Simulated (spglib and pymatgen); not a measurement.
Space group P4/nmm, origin choice 1 (No. 129); a = b = 3.895 Å, c = 7.688 Å, α = β = γ = 90.00°

| atom | site | symmetry | x | y | z |
|---|---|---|---|---|---|
| Pr | 2c | 4mm | 0.0000 | 0.5000 | 0.3012 |
| Co | 2a | -4m2 | 0.0000 | 0.0000 | 0.0000 |
| P | 2c | 4mm | 0.5000 | 0.0000 | 0.1557 |

Task: How many optical modes are there at Γ, of which symmetry, and which show in IR and Raman spectra?

Result: Point group 4/mmm, 6 atoms in the primitive cell, 18 modes. Γ = 2A1g + B1g + 3Eg + 3A2u + 3Eu. Acoustic: A2u + Eu. IR active: 2A2u + 2Eu. Raman active: 2A1g + B1g + 3Eg. Silent: none. (Labels as in phonopy's character tables, standard setting.)

Task: Can this crystal be polar, piezoelectric or chiral, and how many independent tensor components has it?

Result: 
```
Property                                                                               Result
------------------------  -------------------------------------------------------------------
Point group                                                                             4/mmm
Centre of inversion                                                                       yes
Chiral (Sohncke) group                                                                     no
Spontaneous polarisation                                                            forbidden
Dielectric tensor                                       2 independent; non-zero ε11, ε22, ε33
Piezoelectric tensor                                                                 all zero
Elastic tensor            6 independent; non-zero C11, C12, C13, C22, C23, C33, C44, C55, C66
```

(Cartesian frame: a along x, b in the xy plane; Voigt indices.)

The structure is the DFT-relaxed one (GGA, GGA+U or r2SCAN) of Materials Project entry mp-1018897. Worked out with spglib and pymatgen to 0.01 Å.
